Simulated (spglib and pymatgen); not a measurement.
Space group P6/mmm (No. 191); a = 5.377 Å, b = 5.377 Å, c = 4.220 Å, α = 90.00°, β = 90.00°, γ = 120.00°

| atom | site | symmetry | x | y | z |
|---|---|---|---|---|---|
| Eu | 1a | 6/mmm | 0.0000 | 0.0000 | 0.0000 |
| Zn | 3g | mmm | 0.5000 | 0.5000 | 0.5000 |
| Zn | 2c | -6m2 | 0.3333 | 0.6667 | 0.0000 |

In the conventional cell, repeated periodically, the Zn atom at (0.5000, 0.5000, 0.5000) of the first cell is replaced by Sc; no atom relaxes.

Question: Give the symmetry of the changed crystal and its independent sites.

Answer: Orthorhombic, point group mmm (order 8, from 24), Pearson symbol oS12. (No energy is implied.) Sites in one of the equivalent settings:

Space group Cmmm (No. 65); a = 5.377 Å, b = 9.313 Å, c = 4.220 Å, α = β = γ = 90.00°

```json
[
 {"atom": "Eu", "site": "2a", "symmetry": "mmm", "x": "0.0000", "y": "0.0000", "z": "0.0000"},
 {"atom": "Zn", "site": "4f", "symmetry": "..2/m", "x": "0.2500", "y": "0.2500", "z": "0.5000"},
 {"atom": "Sc", "site": "2c", "symmetry": "mmm", "x": "0.0000", "y": "0.5000", "z": "0.5000"},
 {"atom": "Zn", "site": "4i", "symmetry": "m2m", "x": "0.0000", "y": "0.3333", "z": "0.0000"}
]
```

Coordinates from mp-2436 of the Materials Project (computed, not measured). Analysis: spglib and pymatgen, 0.01 Å.
